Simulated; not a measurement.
Reaction (SMILES): F[Si](F)(F)Cl -> F[Si](F)F + Cl atom (the Cl-Si bond at the site shown breaks; other sites are not compared here)
Each molecule is optimised on its own at B3LYP-D3(BJ)/def2-TZVP.

Quantity: bond dissociation energy (electronic energy difference), in kcal/mol. Correlated levels leave the core frozen unless marked. UHF or UKS for open shells. Spin-orbit coupling is left out. Non-relativistic. CBS marks a two-point X^-3 extrapolation of the correlation energy; Hartree-Fock from the larger set. [CCSD(T)-MP2]/basis is that difference in the basis named.

```
level                                                                 program  bond dissociation energy (kcal/mol)
-------------------------------------------------------------  --------------  -----------------------------------
r2SCAN-D3(BJ)/def2-TZVPD                                      unnamed + dftd3                                116.8
B3LYP-D3(BJ)/def2-TZVPD                                       unnamed + dftd3                                113.5
PBE0/def2-SVP                                                         unnamed                                115.2
PBE0/def2-TZVP                                                        unnamed                                116.0
PBE0/def2-TZVPD                                                       unnamed                           (withheld)
BHLYP-D3(BJ)/def2-TZVPD                                       unnamed + dftd3                                114.0
BHLYP-D4/def2-TZVPD                                           unnamed + dftd4                                114.1
r2SCANh-D4/def2-TZVPD                                         unnamed + dftd4                                116.6
r2SCAN0-D4/def2-TZVPD                                         unnamed + dftd4                                116.2
LC-wPBE-D3(BJ)/def2-TZVPD                                     unnamed + dftd3                                115.1
LC-wPBE/def2-TZVPD                                                    unnamed                                114.0
B2GP-PLYP-D3(BJ)/def2-TZVPD                                   unnamed + dftd3                           (withheld)
SCS-MP2/cc-pV(T+d)Z                                                   unnamed                                118.1
CCSD/6-31G                                                            unnamed                                 71.5
CCSD/6-31G*                                                           unnamed                                109.7
CCSD/cc-pV(T+d)Z                                                      unnamed                                114.6
CCSD/cc-pVTZ                                                          unnamed                           (withheld)
RI-MP2/CBS(cc-pV(T+d)Z,cc-pV(Q+d)Z)+[CCSD(T)-MP2]/cc-pV(T+d)Z         unnamed                           (withheld)
```

**Question.** Fill in the missing entries.

**Answer.** 
- PBE0/def2-TZVPD, bond dissociation energy (kcal/mol): 115.5
- B2GP-PLYP-D3(BJ)/def2-TZVPD, bond dissociation energy (kcal/mol): 117.1
- CCSD/cc-pVTZ, bond dissociation energy (kcal/mol): 113.1
- RI-MP2/CBS(cc-pV(T+d)Z,cc-pV(Q+d)Z)+[CCSD(T)-MP2]/cc-pV(T+d)Z, bond dissociation energy (kcal/mol): 120.9
